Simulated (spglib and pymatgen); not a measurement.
Simulated powder pattern, Cu Kα, λ = 1.54184 Å (kinematic, ideal powder, no thermal factors, no anomalous dispersion; the 14 strongest lines at most, above 1 %, up to 2θ = 90°):

| 2θ (°) | I/Imax (%) |
|---|---|
| 12.21 | 33 |
| 27.17 | 21 |
| 34.46 | 68 |
| 34.74 | 100 |
| 36.69 | 76 |
| 37.22 | 27 |
| 42.78 | 43 |
| 44.88 | 44 |
| 49.53 | 54 |
| 61.92 | 39 |
| 63.55 | 23 |
| 69.05 | 24 |
| 69.72 | 25 |
| 72.66 | 17 |

Q: Pick the candidate that matches the pattern.
A) HfCuGe, I4/mmm (No. 139), a = b = 3.7568 Å, c = 13.4306 Å, α = β = γ = 90.00°
B) HfVSi, P4/nmm, origin choice 1 (No. 129), a = b = 3.6475 Å, c = 7.1390 Å, α = β = γ = 90.00°
C) HfVGe, P4/nmm, origin choice 1 (No. 129), a = b = 3.6805 Å, c = 7.2477 Å, α = β = γ = 90.00°
D) HfVF6, Fm-3m (No. 225), a = b = c = 8.1024 Å, α = β = γ = 90.00°

A: C, HfVGe, P4/nmm, origin choice 1 (No. 129), a = b = 3.6805 Å, c = 7.2477 Å, α = β = γ = 90.00°

Other candidates: HfVSi, DFT-relaxed, Materials Project mp-1018720; HfVF6, DFT-relaxed, Materials Project mp-557938; HfCuGe, DFT-relaxed, Materials Project mp-1077453.

Structure: Materials Project mp-1018726, relaxed with DFT. Analysis: spglib and pymatgen, 0.01 Å.
